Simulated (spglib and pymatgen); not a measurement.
Space group P2₁3 (No. 198); a = 6.3516 Å, b = 6.3516 Å, c = 6.3516 Å, α = 90.00°, β = 90.00°, γ = 90.00°

```tsv
atom	site	symmetry	x	y	z
Ca	4a	.3.	0.1274	0.1274	0.1274
Si	4a	.3.	0.8334	0.8334	0.8334
Pt	4a	.3.	0.4197	0.4197	0.4197
```

Describe the stacking of atomic layers parallel to (211) and the surface mesh of an ideal cut.

Surface mesh 8.982 Å × 11.001 Å, angle 90.0°, area 98.82 Å². The stacking repeats (up to a lateral shift) every 2.593 Å. Layers (atoms within 0.1 Å grouped), per mesh:

| layer | height (Å) | atoms | gap to next (Å) |
|---|---|---|---|
| 1 | 0.00 | Pt | 0.22 |
| 2 | 0.22 | Ca | 0.23 |
| 3 | 0.45 | Si2 | 0.44 |
| 4 | 0.89 | Ca2 Pt Si | 0.43 |
| 5 | 1.32 | Pt2 | 0.20 |
| 6 | 1.52 | Ca | 0.23 |
| 7 | 1.74 | Si | 0.85 |

Coordinates from mp-4478 of the Materials Project (computed, not measured). (spglib and pymatgen; tolerance 0.01 Å.)
